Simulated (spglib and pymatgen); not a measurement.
Simulated powder pattern, Cu Kα, λ = 1.54184 Å (kinematic, ideal powder, no thermal factors, no anomalous dispersion; the 14 strongest lines at most, above 1 %, up to 2θ = 90°):

| 2θ (°) | I/Imax (%) |
|---|---|
| 25.30 | 100 |
| 29.29 | 54 |
| 41.90 | 48 |
| 49.58 | 60 |
| 51.95 | 15 |
| 60.76 | 6.4 |
| 66.88 | 21 |
| 68.86 | 20 |
| 76.54 | 17 |
| 82.13 | 20 |

### Question
To which candidate does the pattern belong?
(A) BeAu2, I4/mmm (No. 139), a = b = 2.9187 Å, c = 10.0995 Å, α = β = γ = 90.00°
(B) Be5Au, F-43m (No. 216), a = b = c = 6.0978 Å, α = β = γ = 90.00°
(C) BeTe, F-43m (No. 216), a = b = c = 5.6629 Å, α = β = γ = 90.00°
(D) BeBr2, Ibam (No. 72), a = 5.7331 Å, b = 10.5801 Å, c = 5.5574 Å, α = β = γ = 90.00°

### Answer
B, Be5Au, F-43m (No. 216), a = b = c = 6.0978 Å, α = β = γ = 90.00°

Other candidates: BeAu2, DFT-relaxed, Materials Project mp-12761; BeTe, DFT-relaxed, Materials Project mp-252; BeBr2, DFT-relaxed, Materials Project mp-30139.

Structure: Materials Project mp-1220, relaxed with DFT. Worked out with spglib and pymatgen to 0.01 Å.
